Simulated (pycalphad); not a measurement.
An equivalent pycalphad script:

```python
from pycalphad import Database, equilibrium, calculate, variables as v
import numpy as np
db = Database('COST507.tdb')
comps = ['ZR', 'AL', 'VA']
phases = ['AL2ZR', 'AL2ZR3', 'AL3ZR', 'AL3ZR2', 'AL3ZR5', 'AL4ZR5', 'ALZR', 'ALZR2', 'ALZR3', 'BCC_A2', 'FCC_A1', 'HCP_A3', 'LIQUID', 'OMEGA']
eq = equilibrium(db, comps, phases, {v.X('AL'): 0.0385, v.T: np.arange(2300, 499, -50), v.P: 101325, v.N: 1}, output=['HM', 'SM'])
```

CALPHAD calculation (pycalphad, COST 507 light-alloy database (1999)), 1 atm. These are 1990s assessments: newer ones move some temperatures and phases. Phase fractions are per mole of atoms. Diffusion is slow at the low end, where real alloys seldom reach equilibrium.

Results at three of the temperatures:

```
T = 2150.00 K, P = 101325 Pa, N = 1 mol of atoms
G = -161612 J/mol, H = 77967 J/mol, S = 111.43 J/(mol K)  (SER reference)
chemical potentials (J/mol): Zr -158533, Al -238512
phase             fraction      x(Zr)      x(Al)
LIQUID              1.0000     0.9615     0.0385
```

```
T = 2000.00 K, P = 101325 Pa, N = 1 mol of atoms
G = -145568 J/mol, H = 54168 J/mol, S = 99.87 J/(mol K)  (SER reference)
chemical potentials (J/mol): Zr -143060, Al -208215
phase             fraction      x(Zr)      x(Al)
BCC_A2              0.9054     0.9677     0.0323
LIQUID              0.0946     0.9018     0.0982
```

```
T = 1600.00 K, P = 101325 Pa, N = 1 mol of atoms
G = -107373 J/mol, H = 39504 J/mol, S = 91.80 J/(mol K)  (SER reference)
chemical potentials (J/mol): Zr -104770, Al -172385
phase             fraction      x(Zr)      x(Al)
BCC_A2              1.0000     0.9615     0.0385
```

Changes of the phase set, refined by bisection:

| T (K) | phases above | phases below |
|---|---|---|
| 2079.8 | liquid | bcc + liquid |
| 1979.9 | bcc + liquid | bcc |
| 1166.1 | bcc | bcc + hcp |
| 1160.3 | bcc + hcp | hcp |
| 787.0 | hcp | ALZR3 + hcp |

Database names, with the compositions (at.%) that they take in these runs: ALZR3: Zr 75 Al 25. BCC_A2 is bcc.
